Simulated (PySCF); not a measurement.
Gas-phase reaction: 2 CH₃Cl ⇌ CH₂Cl₂ + CH₃ + H

Computed with PySCF and rigid-rotor harmonic-oscillator thermochemistry at 1 bar. The comparison is the NASA 1993 polynomial table, which mixes measured and estimated data. † marks an energy on the PBE0/def2-TZVP geometry and frequencies; other levels use their own. Open shells (unrestricted): CH₃ (multiplicity 2), H (multiplicity 2); the rest are closed-shell singlets. B3LYP is the form with VWN-RPA correlation. The harmonic model lacks anharmonicity and excited electronic states, which grow with temperature; levels with a mode under 35 cm⁻¹ are left out.

```json
[
 {"level": "table", "ΔH°(298 K), kJ": "433.4", "minus table": "-", "ΔG°(2000 K), kJ": "174.7"},
 {"level": "B3LYP/def2-TZVP†", "ΔH°(298 K), kJ": "429.3", "minus table": "-4.1", "ΔG°(2000 K), kJ": "167.4"},
 {"level": "PBE/def2-TZVP†", "ΔH°(298 K), kJ": "421.2", "minus table": "-12.2", "ΔG°(2000 K), kJ": "159.3"},
 {"level": "PBE0/def2-TZVP", "ΔH°(298 K), kJ": "421.6", "minus table": "-11.8", "ΔG°(2000 K), kJ": "159.7"},
 {"level": "r2SCAN/def2-TZVP†", "ΔH°(298 K), kJ": "411.4", "minus table": "-22.0", "ΔG°(2000 K), kJ": "149.5"},
 {"level": "LDA/def2-TZVP†", "ΔH°(298 K), kJ": "471.0", "minus table": "37.6", "ΔG°(2000 K), kJ": "209.0"}
]
```
